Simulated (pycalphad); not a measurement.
## Freezing of V-Zr alloys with rising Zr

CALPHAD calculation (pycalphad, COST 507 light-alloy database (1999)), 1 atm. These are 1990s assessments: newer ones move some temperatures and phases. Phase fractions are per mole of atoms.

Scheil-Gulliver runs (no diffusion in the solid, steps of 4 K) beside full equilibrium.

| alloy | liquidus (°C) | Scheil, half solid (°C) | Scheil, 80 % solid (°C) | Scheil, invariant end (°C) | liquid left at that end | equilibrium solidus (°C) |
|---|---|---|---|---|---|---|
| V-7.6Zr (at.%) | 1816 | 1755 | 1597 | 1237 | 0.08 | 1280 |
| V-15.2Zr (at.%) | 1733 | 1608 | 1247 | 1237 | 0.19 | 1280 |
| V-22.8Zr (at.%) | (withheld) | (withheld) | at the invariant end | 1237 | (withheld) | 1280 |
| V-45.6Zr (at.%) | 1354 | at the invariant end | at the invariant end | 1237 | 0.68 | 1237 |
| V-60.8Zr (at.%) | 1339 | at the invariant end | at the invariant end | 1237 | 0.80 | 1237 |

Q: Fill in the missing entries.

A: 
- V-22.8Zr (at.%), liquidus (°C): 1654
- V-22.8Zr (at.%), Scheil, half solid (°C): 1422
- V-22.8Zr (at.%), liquid left at that end: 0.31
